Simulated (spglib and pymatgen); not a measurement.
# KSb(PO$_{4}$)$_{2}$ structure problem

KSb(PO4)2: trigonal, a = 4.8540 Å, b = 4.8540 Å, c = 25.8466 Å, α = 90.00°, β = 90.00°, γ = 120.00°.

**Question.** Compute d for (201) and (2 -1 1) and their interplanar angle.

**Answer.** d(201) = 2.095 Å, d(2 -1 1) = 2.416 Å, angle between normals 29.9°; both lie in the zone [1 0 -2].

**Question.** Give the spacings of the planes (223) and (2 -2 3) and the angle between them.

**Answer.** d(223) = 1.202 Å, d(2 -2 3) = 2.042 Å, angle between normals 88.1°; both lie in the zone [3 0 -2].

**Question.** Compute d for (-2 3 3) and (031) and their interplanar angle.

**Answer.** d(-2 3 3) = 1.562 Å, d(031) = 1.399 Å, angle between normals 41.2°; both lie in the zone [-3 1 -3].

Coordinates from mp-554155 of the Materials Project (computed, not measured). By spglib and pymatgen, symprec 0.01 Å.
